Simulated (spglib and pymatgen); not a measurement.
Space group P4/nmm, origin choice 1 (No. 129); a = b = 4.0446 Å, c = 8.8302 Å, α = β = γ = 90.00°

```tsv
atom	site	symmetry	x	y	z
Eu	2c	4mm	0.5000	0.0000	0.3321
Cu	2a	-4m2	0.0000	0.0000	0.0000
Se	2c	4mm	0.0000	0.5000	0.1725
F	2b	-4m2	0.5000	0.5000	0.5000
```

Question: Which reflections appear in the electron diffraction pattern down [210]?

Answer: one of each Friedel pair, out to 0.97 1/Å (kinematic intensities, thin crystal, no double diffraction; above 0.5 % of the strongest):

```tsv
hkl	g (1/Å)	d (Å)	I (%)
002	0.226	4.415	6.0
003	0.340	2.943	26
1 -2 1	0.564	1.772	2.9
1 -2 -1	0.564	1.772	2.9
005	0.566	1.766	0.6
1 -2 2	0.597	1.674	44
1 -2 -2	0.597	1.674	44
006	0.679	1.472	100
1 -2 4	0.715	1.399	34
1 -2 -4	0.715	1.399	34
1 -2 5	0.791	1.264	2.2
1 -2 -5	0.791	1.264	2.2
1 -2 7	0.966	1.035	0.9
1 -2 -7	0.966	1.035	0.9
```

Coordinates from mp-21356 of the Materials Project (computed, not measured). Analysis: spglib and pymatgen, 0.01 Å.
